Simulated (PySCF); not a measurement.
Gas-phase reaction: ZrCl₄ + O₂ + 2 F₂ → ZrO₂ + 4 ClF

Computed with PySCF and rigid-rotor harmonic-oscillator thermochemistry at 1 bar. † marks an energy on the PBE0/def2-TZVP geometry and frequencies. CCSD(T) freezes the core. Open shells (unrestricted): O₂ (multiplicity 3); the rest are closed-shell singlets. B3LYP is the form with VWN-RPA correlation. Zr: scalar-relativistic def2 core potential, no spin-orbit coupling. CCSD(T) isn't extrapolated to the basis-set limit. Warning, large T1 diagnostic: ZrO₂ (CCSD(T)/def2-SVP†).

B3LYP/def2-TZVP† gives ΔH°(298 K) = 370 kJ.

Q: What do CCSD(T)/def2-SVP†, ωB97X-V/def2-TZVP†, M06-2X/def2-TZVP† give?

A: CCSD(T)/def2-SVP†: 509 kJ; ωB97X-V/def2-TZVP†: 415 kJ; M06-2X/def2-TZVP†: 384 kJ. For scale, ΔH°(298 K) is 370 kJ at this level, 391 kJ at ωB97M-V/def2-TZVP†, and runs from 333 to 551 kJ over the 18 levels computed.
